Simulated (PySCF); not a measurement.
Br3Si, SMILES Br[Si](Br)Br, multiplicity 2.

Geometry optimised at PBE-D3(BJ)/def2-SVP. The isomer is the one that the SMILES or the coordinates give; other isomers of the formula were not compared.

These are PBE-D3(BJ)/def2-SVP in PySCF values and carry that method's errors.

Frequencies are harmonic and unscaled.

Modes within 1.5 cm⁻¹ of each other (mostly degenerate sets) share a row, with their intensities summed.

| mode | ν (cm⁻¹) | IR (km/mol) | moving atoms (share of kinetic energy) |
|---|---|---|---|
| 1–2 | 94 | 0.4 | Br 94 % |
| 3 | 148 | 0.6 | Br 77 %, Si 23 % |
| 4 | 328 | 9.3 | Si 67 %, Br 33 % |
| 5–6 | 452 | 243.6 | Si 81 %, Br 19 % |
